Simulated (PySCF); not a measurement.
Gas-phase reaction: SiCl + CH3SiH2 + 3 Si(CH3)4 + 2 CH2Cl2 = 5 (CH3)3SiCl

Energies from PySCF, thermal terms from the rigid-rotor harmonic-oscillator model, ideal gas at 1 bar. † marks an energy on the PBE0/def2-TZVP geometry and frequencies; other levels use their own. Open shells (unrestricted): SiCl (multiplicity 2, electronic degeneracy 4), CH3SiH2 (multiplicity 2); the rest are closed-shell singlets. Spin-orbit splitting is ignored; it lowers the true energy and changes the entropy of SiCl. CH3SiH2: computed as isolated molecules; such fragments, hydroxides, amides, oligomers or adducts are transient or little studied in the gas. The harmonic model lacks anharmonicity and excited electronic states, which grow with temperature; levels with a mode under 35 cm⁻¹ are left out. Internal rotation in CH3SiH2, Si(CH3)4, (CH3)3SiCl is treated as a harmonic vibration of one conformer, which makes the entropy rough.

```json
[
 {"level": "HF/def2-TZVP†", "ΔE electronic, kJ": "-1124", "ΔH°(298 K), kJ": "-1102", "ΔS°(298 K), J/K": "-305", "ΔG°(1000 K), kJ": "-810"},
 {"level": "PBE/def2-SVP", "ΔE electronic, kJ": "-1139", "ΔH°(298 K), kJ": "-1115", "ΔS°(298 K), J/K": "-302", "ΔG°(1000 K), kJ": "-825"},
 {"level": "PBE/def2-TZVP†", "ΔE electronic, kJ": "-1134", "ΔH°(298 K), kJ": "-1111", "ΔS°(298 K), J/K": "-305", "ΔG°(1000 K), kJ": "-819"},
 {"level": "PBE0/def2-SVP†", "ΔE electronic, kJ": "-1186", "ΔH°(298 K), kJ": "-1163", "ΔS°(298 K), J/K": "-305", "ΔG°(1000 K), kJ": "-871"},
 {"level": "r2SCAN/def2-TZVP†", "ΔE electronic, kJ": "-1209", "ΔH°(298 K), kJ": "-1187", "ΔS°(298 K), J/K": "-305", "ΔG°(1000 K), kJ": "-895"},
 {"level": "ωB97M-V/def2-TZVP†", "ΔE electronic, kJ": "-1224", "ΔH°(298 K), kJ": "-1202", "ΔS°(298 K), J/K": "-305", "ΔG°(1000 K), kJ": "-910"}
]
```
ΔH° is lowest at ωB97M-V/def2-TZVP† and highest at HF/def2-TZVP†. No reference value is set beside these.
